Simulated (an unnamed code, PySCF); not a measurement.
C$_{2}$H$_{8}$O$_{2}$Si (SMILES CCO[SiH2]O), singlet, at a GFN2-xTB geometry, with bond 7-1 at 1.8 times its length. Base run: CASSCF(6,6)/STO-3G run with PySCF.

The PySCF input:
```python
from pyscf import gto, scf, mcscf
import numpy

mol = gto.M(
    atom='''
Si    1.085504    0.124307    0.789379
O     2.122440    0.134468   -0.466525
O    -0.443335   -0.232564    0.383275
C    -1.299698    0.398694   -0.527185
C    -2.487217   -0.505310   -0.824409
H     1.275585    1.486217    1.265405
H     1.493443   -1.840481    2.466187
H     2.236284   -0.626103   -1.030843
H    -0.759101    0.630013   -1.453943
H    -1.645820    1.345612   -0.094049
H    -3.164802   -0.014070   -1.517509
H    -2.144394   -1.439403   -1.262228
H    -3.018301   -0.730852    0.096482
''',
    basis='sto-3g',
    charge=0,
    spin=0,
    verbose=3,
)

mf = scf.RHF(mol)
mf.kernel()
mc = mcscf.CASSCF(mf, 6, 6)
mc.fix_spin_(ss=0.0)
mc.kernel()
occ = numpy.linalg.eigvalsh(mc.fcisolver.make_rdm1(mc.ci, mc.ncas, mc.nelecas))[::-1]
ss = mc.fcisolver.spin_square(mc.ci, mc.ncas, mc.nelecas)[0]
print('natural occupations', occ.round(4), ' <S^2>', round(ss, 4))
```

Programs used: unnamed code, PySCF; a row that names a program was run with it.

Variants of this job, named by their change:

```json
[
 {"change": "base", "ΔE vs base (kcal/mol)": "0.000", "natural occupations": "1.98 1.98 1.59 0.41 0.02 0.02", "<S^2> of the state": "0.00"},
 {"change": "correction = SC-NEVPT2", "ΔE vs base (kcal/mol)": "-106.3", "natural occupations": "1.98 1.98 1.59 0.41 0.02 0.02", "<S^2> of the state": "0.00"},
 {"change": "start = MP2 natural orbitals", "ΔE vs base (kcal/mol)": "0.000", "natural occupations": "1.98 1.98 1.59 0.41 0.02 0.02", "<S^2> of the state": "0.00"},
 {"change": "active space = 8 electrons, 7 orbitals", "ΔE vs base (kcal/mol)": "3.19", "natural occupations": "1.99 1.99 1.98 1.60 0.41 0.02 0.01", "<S^2> of the state": "0.00"},
 {"change": "active space = 6 electrons, 5 orbitals", "ΔE vs base (kcal/mol)": "15.18", "natural occupations": "2.00 1.98 1.59 0.41 0.02", "<S^2> of the state": "0.00"},
 {"change": "fix_spin_ = off", "ΔE vs base (kcal/mol)": "0.000", "natural occupations": "1.98 1.98 1.59 0.41 0.02 0.02", "<S^2> of the state": "0.00"},
 {"change": "conv_tol = 1e-5", "ΔE vs base (kcal/mol)": "0.001", "natural occupations": "1.98 1.98 1.59 0.41 0.02 0.02", "<S^2> of the state": "0.00"},
 {"change": "active space = 6 electrons, 8 orbitals", "ΔE vs base (kcal/mol)": "-0.91", "natural occupations": "1.98 1.98 1.59 0.41 0.02 0.02 0.00 0.00", "<S^2> of the state": "0.00"},
 {"change": "code = unnamed; correction = SC-NEVPT2, all electrons", "ΔE vs base (kcal/mol)": "-106.3", "natural occupations": "-", "<S^2> of the state": "-"},
 {"change": "active space = 8 electrons, 9 orbitals", "ΔE vs base (kcal/mol)": "-9.52", "natural occupations": "1.99 1.98 1.98 1.59 0.41 0.02 0.02 0.01 0.00", "<S^2> of the state": "0.00"},
 {"change": "state_average = 2 states", "ΔE vs base (kcal/mol)": "15.42", "natural occupations": "-", "<S^2> of the state": "-"}
]
```

Active orbitals are taken around the Fermi level unless the row says otherwise; CASSCF can end in different local minima, and two programs can end on different orbitals. State-averaged rows give the lowest state.
